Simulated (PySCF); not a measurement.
Gas-phase reaction: H3SiSiCl3 + CH2 + 3 CHCl ⇌ 2 H3SiCCH + 3 Cl2

Energies from PySCF, thermal terms from the rigid-rotor harmonic-oscillator model, ideal gas at 1 bar. † marks an energy on the PBE0/def2-TZVP geometry and frequencies; other levels use their own. MP2 and CCSD(T) freeze the core. 6-31G* has spherical d functions here. Open shells (unrestricted): CH2 (multiplicity 3); the rest are closed-shell singlets. H3SiSiCl3: computed as isolated molecules; such fragments, hydroxides, amides, oligomers or adducts are transient or little studied in the gas. MP2 isn't extrapolated to the basis-set limit; its ΔH°(298 K) is -450.4 kJ in def2-SVP and -462.9 kJ in def2-TZVPP. CCSD(T) isn't extrapolated to the basis-set limit. The harmonic model lacks anharmonicity and excited electronic states, which grow with temperature; levels with a mode under 35 cm⁻¹ are left out. Internal rotation in H3SiSiCl3 is treated as a harmonic vibration of one conformer, which makes the entropy rough. Warning, large T1 diagnostic: CHCl (CCSD(T)/def2-SVP†).

ΔH° and ΔS° at 298 K: CCSD(T)/def2-SVP† -397 kJ, -71 J/K; HF/6-31G* -190 kJ, -72 J/K; MP2/def2-SVP† -450 kJ, -71 J/K; MP2/def2-TZVPP† -463 kJ, -71 J/K; PBE/def2-SVP -430 kJ, -70 J/K.

With the heat capacities included, give log10 K (1 bar) at 800, 1000, 1600, 1800, 2500 K from CCSD(T)/def2-SVP†, HF/6-31G*, MP2/def2-SVP†, MP2/def2-TZVPP†, PBE/def2-SVP.


```
T (K)  CCSD(T)/def2-SVP†  HF/6-31G*  MP2/def2-SVP†  MP2/def2-TZVPP†  PBE/def2-SVP
-----  -----------------  ---------  -------------  ---------------  ------------
800                 22.1        8.4           25.5             26.4          24.3
1000                16.9        5.9           19.6             20.3          18.7
1600                 9.1        2.2           10.9             11.3          10.4
1800                 7.7        1.5            9.2              9.6           8.8
2500                 4.6        0.1            5.7              5.9           5.4
```
